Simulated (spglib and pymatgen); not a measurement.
Space group Pm-3m (No. 221); a = b = c = 4.202 Å, α = β = γ = 90.00°

```csv
atom,site,symmetry,x,y,z
Er,1a,m-3m,0.0000,0.0000,0.0000
Al,3c,4/mm.m,0.0000,0.5000,0.5000
```

Describe the stacking of atomic layers parallel to (211) and the surface mesh of an ideal cut.

Surface mesh 5.943 Å × 7.278 Å, angle 90.0°, area 43.25 Å². The stacking repeats (up to a lateral shift) every 1.715 Å. Layers (atoms within 0.1 Å grouped), per mesh:

```tsv
layer	height (Å)	atoms	gap to next (Å)
1	0.00	Al Er	0.86
2	0.86	Al2	0.86
```

Structure: Materials Project mp-2134, relaxed with DFT. Worked out with spglib and pymatgen to 0.01 Å.
